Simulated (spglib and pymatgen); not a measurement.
Simulated powder pattern, Co Kα, λ = 1.79026 Å (kinematic, ideal powder, no thermal factors, no anomalous dispersion; the 14 strongest lines at most, above 1 %, up to 2θ = 90°):

```csv
2θ (°),I/Imax (%)
15.59,74
32.39,14
36.13,100
45.79,75
48.02,4.5
57.77,33
59.12,26
60.23,16
65.71,7.5
70.07,16
75.18,3.2
76.67,18
78.34,7.1
87.33,9.6
```

Problem. To which candidate does the pattern belong?
A) HfSiSe, P4/nmm, origin choice 1 (No. 129), a = b = 3.5592 Å, c = 8.7083 Å, α = β = γ = 90.00°
B) LiDySe2, R-3m, hexagonal axes (No. 166), a = b = 4.0509 Å, c = 19.3761 Å, α = β = 90.00°, γ = 120.00°
C) Li2HfO3, C2/m (No. 12), a = 9.6413 Å, b = 4.1928 Å, c = 3.2079 Å, α = γ = 90.00°, β = 91.24°
D) LiHfSe2, P-3m1 (No. 164), a = b = 3.7060 Å, c = 6.5996 Å, α = β = 90.00°, γ = 120.00°

Solution. D, LiHfSe2, P-3m1 (No. 164), a = b = 3.7060 Å, c = 6.5996 Å, α = β = 90.00°, γ = 120.00°

Other candidates: LiDySe2, DFT-relaxed, Materials Project mp-15795; Li2HfO3, DFT-relaxed, Materials Project mp-2724101; HfSiSe, DFT-relaxed, Materials Project mp-13962.

Structure: Materials Project mp-1206373, relaxed with DFT. Worked out with spglib and pymatgen to 0.01 Å.
